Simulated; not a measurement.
Effort and miss along a sweep of kpoints.mp_grid.grid: Sb (Fm-3m, 1 atom in the cell)

```xyz
1
Lattice="0.0000 2.3957 2.3957 2.3957 0.0000 2.3957 2.3957 2.3957 0.0000" Properties=species:S:1:pos:R:3 pbc="T T T"
Sb     0.0000     0.0000     0.0000
```

Method of the run: PBE (plane waves, PAW).

Base settings: basis.ecutwfc = 30.9 Ry; kpoints.mp_grid.grid = 10 10 10; hamiltonian.xc = pbe; hamiltonian.pseudopotentials = {kind: paw} (the program's default PAW files); scf.occupations.method = cold; scf.occupations.width = 0.0037 Ry.

Misses are taken against the tightest run, 29 29 29, which need not be fully converged itself. The energy is the free energy per atom.

The count of work is k-points × plane waves × bands × iterations; it is no time, and leaves out set-up, grids and terms that scale otherwise. 

The starting cell was generated: these elements placed on a structure prototype, without a prior relaxation; it need not be a known phase or ordering of this composition. The program's pressure includes its estimate of the finite-basis (Pulay) stress.

```csv
kpoints.mp_grid.grid,energy less reference (meV/atom),pressure less reference (GPa),count of work / reference
1 1 1,15972.76,107.00,0.0017
2 2 2,-488.83,-3.73,0.0051
3 3 3,-653.94,-0.91,0.0049
4 4 4,-11.99,-1.36,0.012
5 5 5,55.81,0.00,0.012
6 6 6,-30.30,-0.04,0.024
7 7 7,19.50,-0.01,0.025
8 8 8,8.05,0.59,0.043
10 10 10,1.75,0.12,0.069
11 11 11,7.67,-0.30,0.082
13 13 13,5.21,0.19,0.12
16 16 16,4.86,0.04,0.18
19 19 19,1.13,0.12,0.27
23 23 23,-0.05,-0.07,0.45
29 29 29,0.00,0.00,1.0
```

Coarsest setting among those run that, with all tighter ones, holds the energy within 1 meV/atom of the reference: 23 23 23, off by 0.05 meV/atom; it needs 0.45 of the reference's count of work.

The step from 2 2 2 to 4 4 4: it takes the miss in the energy from 490 to 12 meV/atom, for 2.3 times the count of work.

Keys are those of the program.
